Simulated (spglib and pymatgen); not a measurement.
# Sr(SiAg)₂: one structure

```cif
data_Ag4Si4Sr2
_chemical_formula_sum 'Sr2 Si4 Ag4'
_space_group_name_H-M_alt 'I4/mmm'
_space_group_IT_number 139
_space_group_name_Hall '-I 4 2'
_cell_length_a 4.38351
_cell_length_b 4.38351
_cell_length_c 10.51251
_cell_angle_alpha 90.000
_cell_angle_beta 90.000
_cell_angle_gamma 90.000
loop_
_atom_site_label
_atom_site_type_symbol
_atom_site_symmetry_multiplicity
_atom_site_Wyckoff_symbol
_atom_site_fract_x
_atom_site_fract_y
_atom_site_fract_z
_atom_site_occupancy
Sr1 Sr 2 a 0.00000 0.00000 0.00000 1
Si1 Si 4 e 0.00000 0.00000 0.38946 1
Ag1 Ag 4 d 0.00000 0.50000 0.25000 1
```

**Question.** Which lines does a powder of this crystal give with Cu Kα radiation (λ = 1.54184 Å)?

**Answer.** Simulated powder pattern, Cu Kα, λ = 1.54184 Å (kinematic, ideal powder, no thermal factors, no anomalous dispersion; the 30 strongest lines at most, above 1 %, up to 2θ = 90°):

```
2θ (°)  d (Å)  I/Imax (%)    hkl
------  -----  ----------  -----
16.87   5.256          21  (002)
21.97   4.046         4.8  (101)
28.80   3.100         4.4  (110)
32.72   2.737          14  (103)
33.57   2.670         100  (112)
34.12   2.628          15  (004)
41.19   2.192          37  (200)
44.80   2.023         6.6  (202)
45.24   2.005          14  (114)
47.16   1.927         1.5  (211)
47.99   1.896         6.9  (105)
52.21   1.752         1.8  (006)
53.57   1.711         6.6  (213)
54.52   1.683          15  (204)
59.66   1.550          12  (220)
60.72   1.525          13  (116)
62.48   1.487         2.3  (222)
65.05   1.434         5.4  (215)
68.57   1.369         3.0  (206)
69.73   1.349         1.5  (303)
70.22   1.340          22  (312)
70.55   1.335         6.9  (224)
71.84   1.314         3.1  (008)
77.92   1.226         5.4  (314)
79.96   1.200         1.5  (305)
83.23   1.161         1.7  (226)
84.32   1.149         1.8  (323)
86.32   1.127         7.7  (208)
89.41   1.096         3.9  (400)
```

Coordinates from mp-7880 of the Materials Project (computed, not measured). Worked out with spglib and pymatgen to 0.01 Å.
